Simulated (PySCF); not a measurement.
Gas-phase reaction: 2 NH2 = N2H2 + H2

Method: PySCF energies plus ideal-gas RRHO corrections (1 bar). Table values come from the NASA 1993 polynomials. † marks an energy on the PBE0/def2-TZVP geometry and frequencies; other levels use their own. MP2 freezes the core. 6-31G* has spherical d functions here. Open shells (unrestricted): NH2 (multiplicity 2); the rest are closed-shell singlets. B3LYP is the form with VWN-RPA correlation. MP2 isn't extrapolated to the basis-set limit. The table's entry may be an old estimate for NH2, N2H2 (not checked at source).

| level | ΔH°(298 K), kJ |
|---|---|
| table | -166.4 |
| B3LYP/6-31G* | … |
| B3LYP/def2-TZVP† | -158.5 |
| HF/def2-TZVP† | … |
| MP2/def2-TZVPP† | … |
| PBE/def2-SVP | -203.1 |
| PBE/def2-TZVP† | -185.3 |
| PBE0/def2-SVP† | … |

Q: Fill in the missing entries.

A: 
- B3LYP/6-31G*, ΔH°(298 K), kJ: -177.7
- HF/def2-TZVP†, ΔH°(298 K), kJ: -6.2
- MP2/def2-TZVPP†, ΔH°(298 K), kJ: -182.2
- PBE0/def2-SVP†, ΔH°(298 K), kJ: -165.3
